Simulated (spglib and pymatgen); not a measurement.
Space group Pc (No. 7); a = 7.1247 Å, b = 6.7108 Å, c = 13.0044 Å, α = 90.00°, β = 92.40°, γ = 90.00°

```
atom  site  symmetry       x       y       z
----  ----  --------  ------  ------  ------
Cd      2a         1  0.0765  0.2440  0.6828
Ga      2a         1  0.2279  0.0654  0.9223
Ga      2a         1  0.6352  0.5700  0.2240
Cl      2a         1  0.6061  0.4161  0.3649
Cl      2a         1  0.7347  0.1190  0.7423
Cl      2a         1  0.4861  0.0607  0.0091
Cl      2a         1  0.9969  0.0862  0.5006
Cl      2a         1  0.1272  0.6317  0.3798
Cl      2a         1  0.3761  0.5649  0.1227
Cl      2a         1  0.8644  0.4420  0.1330
Cl      2a         1  0.2362  0.0725  0.2664
```

### Question
Generate every atomic position in the conventional cell.

### Answer
22 atoms, in fractional coordinates:

```
atom       x       y       z
----  ------  ------  ------
Cd    0.0765  0.2440  0.6828
Cd    0.0765  0.7560  0.1828
Ga    0.2279  0.0654  0.9223
Ga    0.2279  0.9346  0.4223
Ga    0.6352  0.4300  0.7240
Ga    0.6352  0.5700  0.2240
Cl    0.6061  0.4161  0.3649
Cl    0.6061  0.5839  0.8649
Cl    0.7347  0.1190  0.7423
Cl    0.7347  0.8810  0.2423
Cl    0.4861  0.0607  0.0091
Cl    0.4861  0.9393  0.5091
Cl    0.9969  0.0862  0.5006
Cl    0.9969  0.9138  0.0006
Cl    0.1272  0.3683  0.8798
Cl    0.1272  0.6317  0.3798
Cl    0.3761  0.4351  0.6227
Cl    0.3761  0.5649  0.1227
Cl    0.8644  0.4420  0.1330
Cl    0.8644  0.5580  0.6330
Cl    0.2362  0.0725  0.2664
Cl    0.2362  0.9275  0.7664
```

Coordinates from mp-1213982 of the Materials Project (computed, not measured). Worked out with spglib and pymatgen to 0.01 Å.
